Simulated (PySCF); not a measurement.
Gas-phase reaction: Ga2H6 + 6 O = 2 GaOH + 2 H2O2

Energies from PySCF, thermal terms from the rigid-rotor harmonic-oscillator model, ideal gas at 1 bar. S°(298 K) at PBE0/def2-TZVP differs from the NASA 1993 table for H2O2 (-8 J/mol/K); whether the harmonic model or the table's entry is off was not settled. † marks an energy on the PBE0/def2-TZVP geometry and frequencies; other levels use their own. CCSD(T) freezes the core. 6-31G* has spherical d functions here. Open shells (unrestricted): O (multiplicity 3, electronic degeneracy 9); the rest are closed-shell singlets. Spin-orbit splitting is ignored; it lowers the true energy and changes the entropy of O. B3LYP is the form with VWN-RPA correlation. Ga: all electrons, no relativistic terms. No R ln 2 is added for the mirror-image form of H2O2. Ga2H6, GaOH: computed as isolated molecules; such fragments, hydroxides, amides, oligomers or adducts are transient or little studied in the gas. CCSD(T) isn't extrapolated to the basis-set limit; its ΔH°(298 K) is -1922.2 kJ in def2-SVP and -2084.0 kJ in def2-TZVPP. The harmonic model lacks anharmonicity and excited electronic states, which grow with temperature; levels with a mode under 35 cm⁻¹ are left out. Internal rotation in H2O2 is treated as a harmonic vibration of one conformer, which makes the entropy rough.

```json
[
 {"level": "B3LYP/6-31G*", "ΔE electronic, kJ": "-2198", "ΔH°(298 K), kJ": "-2121", "ΔS°(298 K), J/K": "-319", "ΔG°(2500 K), kJ": "-1175"},
 {"level": "B3LYP/def2-TZVP†", "ΔE electronic, kJ": "-2280", "ΔH°(298 K), kJ": "-2201", "ΔS°(298 K), J/K": "-319", "ΔG°(2500 K), kJ": "-1258"},
 {"level": "CCSD(T)/def2-TZVPP†", "ΔE electronic, kJ": "-2162", "ΔH°(298 K), kJ": "-2084", "ΔS°(298 K), J/K": "-319", "ΔG°(2500 K), kJ": "-1140"},
 {"level": "HF/6-31G*", "ΔE electronic, kJ": "-841", "ΔH°(298 K), kJ": "-750", "ΔS°(298 K), J/K": "-322", "ΔG°(2500 K), kJ": "213"},
 {"level": "PBE0/def2-SVP†", "ΔE electronic, kJ": "-2209", "ΔH°(298 K), kJ": "-2131", "ΔS°(298 K), J/K": "-319", "ΔG°(2500 K), kJ": "-1187"},
 {"level": "PBE0/def2-TZVP", "ΔE electronic, kJ": "-2235", "ΔH°(298 K), kJ": "-2156", "ΔS°(298 K), J/K": "-319", "ΔG°(2500 K), kJ": "-1212"},
 {"level": "r2SCAN/def2-TZVP†", "ΔE electronic, kJ": "-2252", "ΔH°(298 K), kJ": "-2173", "ΔS°(298 K), J/K": "-319", "ΔG°(2500 K), kJ": "-1229"},
 {"level": "ωB97X-V/def2-TZVP†", "ΔE electronic, kJ": "-2251", "ΔH°(298 K), kJ": "-2173", "ΔS°(298 K), J/K": "-319", "ΔG°(2500 K), kJ": "-1229"}
]
```
ΔH° is lowest at B3LYP/def2-TZVP† and highest at HF/6-31G*. No reference value is set beside these.
